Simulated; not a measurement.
Bond stretch in SH (cation, charge +1), lowest singlet found (which spin is the ground state isn't settled by this scan).

RKS-B3LYP = restricted B3LYP/cc-pVTZ; RKS-PBE = restricted PBE/cc-pVTZ; NEVPT2 = SC NEVPT2 on CASSCF(6,5)/cc-pVTZ, frozen core run with an electronic-structure code; NEVPT4(SD) = FIC NEVPT4(SD) on CASSCF(6,5)/cc-pVTZ, frozen core; MRCISD+Q = FIC MRCISD+Q on CASSCF(6,5)/cc-pVTZ, frozen core; FCI = full CI/cc-pVTZ, frozen core.

Cost and accuracy over the 21 points of the scan, with FCI as yardstick. Costs are rough ratios of core time on shared cores, each with its mean field (Kohn-Sham runs search longer for lower solutions than correlated ones do); the miss is the largest error against full CI of the curve after the mean shift, in mEh.

```csv
level,relative cost,largest error
RKS-B3LYP,1,16.4
RKS-PBE,1,6.8
NEVPT2,2,3.6
NEVPT4(SD),3,1.1
MRCISD+Q,4,0.7
```

Costs within a factor of two of each other count as equal.

The scan ran from 0.98 to 4.60 Å; beyond the distances shown full CI changes its symmetry label. The restricted form behind RKS-B3LYP, RKS-PBE keeps the bonding electrons paired and can't separate into open-shell fragments. Also computed but left out beside FCI, since their determinant holds another spin at the minimum (<S²> over 0.7 above the pure value): UHF, UMP2, UCCSD, UCCSD(T), UKS-PBE, UKS-B3LYP, UKS-B3LYP/6-31G*, UHF/3-21G, UHF/LANL2DZ, UKS-LDA (SVWN5)/6-31G*.
